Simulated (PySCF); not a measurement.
Gas-phase reaction: Li2 + 2 AlF3 + 2 F → 2 LiAlF4

Computed with PySCF and rigid-rotor harmonic-oscillator thermochemistry at 1 bar. 'Table' is the NASA 1993 thermochemical table (part measured, part estimated). After a fit of one offset per element over all species, the range-separated, M06-2X, PBE0/def2-QZVP and CCSD(T)/def2-TZVPP enthalpies, where run, lie to one side of the table for Li2 (-29 kJ/mol): a fault of the table's entry, another state or a shared error of the levels is possible; this was not checked at source. † marks an energy on the PBE0/def2-TZVP geometry and frequencies; other levels use their own. Open shells (unrestricted): F (multiplicity 2); the rest are closed-shell singlets. Spin-orbit splitting is ignored; it lowers the true energy and changes the entropy of F. The table's entry may be an old estimate for Li2, AlF3, LiAlF4 (not checked at source).

PBE/def2-SVP gives ΔH°(298 K) = -1694.0 kJ.

### Question
What does BLYP/def2-TZVP† give, and where does the table lie?

### Answer
BLYP/def2-TZVP†: -1587.0 kJ. Table: -1663.1 kJ.
